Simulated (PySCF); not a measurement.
Gas-phase reaction: SiH3F + 5 SiHF ⇌ 2 SiF3 + 4 SiH2

Method: PySCF energies (xtb for GFN2) plus ideal-gas RRHO corrections (1 bar). † marks an energy on the PBE0/def2-TZVP geometry and frequencies; other levels use their own. MP2 and CCSD(T) freeze the core. Open shells (unrestricted): SiF3 (multiplicity 2); the rest are closed-shell singlets. GFN2 has no spin-polarisation term. B3LYP is the form with VWN-RPA correlation. SiHF: computed as isolated molecules; such fragments, hydroxides, amides, oligomers or adducts are transient or little studied in the gas. MP2 isn't extrapolated to the basis-set limit; its ΔH°(298 K) is 202.0 kJ in def2-SVP and 194.4 kJ in def2-TZVPP. CCSD(T) isn't extrapolated to the basis-set limit; its ΔH°(298 K) is 219.0 kJ in def2-SVP and 202.6 kJ in def2-TZVPP. The harmonic model lacks anharmonicity and excited electronic states, which grow with temperature; levels with a mode under 35 cm⁻¹ are left out.

```tsv
level	ΔE electronic, kJ	ΔH°(298 K), kJ	ΔS°(298 K), J/K	ΔG°(1600 K), kJ
B3LYP/def2-TZVP†	231	221	-38	267
CCSD(T)/def2-TZVPP†	213	203	-38	249
GFN2-xTB	466	455	-34	499
HF/def2-TZVP†	119	109	-38	155
MP2/def2-SVP†	212	202	-38	248
MP2/def2-TZVPP†	205	194	-38	241
PBE/def2-SVP	228	217	-35	259
PBE/def2-TZVP†	221	211	-38	257
PBE0/def2-QZVP†	201	191	-38	237
ωB97M-V/def2-TZVP†	255	245	-38	291
```
ΔH° is lowest at HF/def2-TZVP† and highest at GFN2-xTB. No reference value is set beside these.
